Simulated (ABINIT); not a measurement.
ABINIT 10.0.3, DFT, PBE, plane waves, JTH v2.0 PBE PAW: CrTe2 (from the phase in space group 164, mp-685055), 3 atoms, spin-polarised from a ferromagnetic start (4 μB on Cr). Basis and mesh were picked for this test and aren't claimed converged.

| Property | Value |
|---|---|
| cell | 3.86, 3.86, 6.20 Å; 90, 90, 120° |
| task | scf |
| ecut | 22 Ha |
| pawecutdg | 44 Ha |
| nband | 24 |
| k mesh (ngkpt) | 4×4×4 |
| shiftk | 0×0×0 |
| nstep | 100 |
| tolvrs | 1e-09 |
| occopt | 7 |
| tsmear | 0.002 Ha |
| diemac | 12 |
| nsppol | 2 |
| prtwf | 0 |
| prtden | 0 |
| iscf | 17 (default) |
| npulayit | 7 (default) |
| diemix | 0.7 (default) |
| dielng | 1.07748 (default) |
| kptopt | 1 (default) |
| k-points after symmetry (for each spin) | 13 |
| bands | 24 |
| symmetry operations | 12 |

Settings of this run: paral_kgb = 1, np_spkpt = 2, npband = 1, npfft = 1, bandpp = 24, wfoptalg = 111, nline = 3, tolrde = 0.005, nnsclo = 0, istwfk = *1, rmm_diis = 0; 2 ranks.

| iteration | deltaE (Ha) | residm | nres2 |
|---|---|---|---|
| 1 | -9.44E+01 | 9.54E+02 | 1.21E+03 |
| 2 | 6.50E-02 | 1.57E+03 | 1.95E+01 |
| 3 | -2.98E+00 | 5.75E+02 | 4.26E+01 |
| 4 | -9.07E-01 | 1.12E+03 | 1.52E+00 |
| 5 | -1.38E+00 | 2.45E+02 | 9.70E+00 |
| 6 | -6.05E-01 | 1.06E+03 | 2.03E-01 |
| 7 | -7.34E-01 | 1.90E+02 | 1.09E+01 |
| 8 | -3.15E-01 | 1.02E+03 | 1.76E+00 |
| 9 | -3.92E-01 | 1.86E+02 | 1.75E+00 |
| 10 | -2.39E-01 | 9.99E+02 | 8.44E-01 |
| 11 | -2.80E-01 | 1.82E+02 | 5.82E+00 |
| 12 | -1.63E-01 | 9.71E+02 | 4.62E+00 |
| 13 | -1.86E-01 | 1.73E+02 | 5.52E-01 |
| 14 | -1.31E-01 | 9.82E+02 | 9.66E-01 |
| … | … | … | … |
| 51 | -5.20E-03 | 1.92E+02 | 4.35E+00 |
| 52 | -4.83E-03 | 1.09E+03 | 3.90E+00 |
| 53 | -7.83E-03 | 2.04E+02 | 3.16E+00 |
| 54 | -4.48E-03 | 1.08E+03 | 3.23E+00 |
| 55 | -4.97E-03 | 1.99E+02 | 1.01E+00 |
| 56 | -3.07E-03 | 1.03E+03 | 2.94E-01 |
| 57 | -5.06E-03 | 1.81E+02 | 1.48E-01 |
| 58 | -3.52E-03 | 1.06E+03 | 9.08E-02 |
| … | … | … | … |
| 93 | -4.87E-04 | 1.98E+02 | 5.71E-02 |
| 94 | -2.52E-04 | 1.10E+03 | 3.58E-02 |
| 95 | -3.44E-04 | 1.98E+02 | 3.31E-02 |
| 96 | -3.11E-04 | 1.10E+03 | 3.02E-02 |
| 97 | -4.29E-04 | 1.98E+02 | 2.75E-02 |
| 98 | -3.16E-04 | 1.10E+03 | 2.48E-02 |
| 99 | -1.97E-03 | 1.98E+02 | 1.41E+00 |
| 100 | 1.60E-03 | 1.10E+03 | 4.76E-02 |

It was not converged within nstep = 100 iterations.

Question: Which change of settings makes this cycle converge?

Answer: One answer among several that fit: wfoptalg = 114, istwfk = set by the k-point (default) (22 SCF iterations), all else kept. Counts are of single runs.
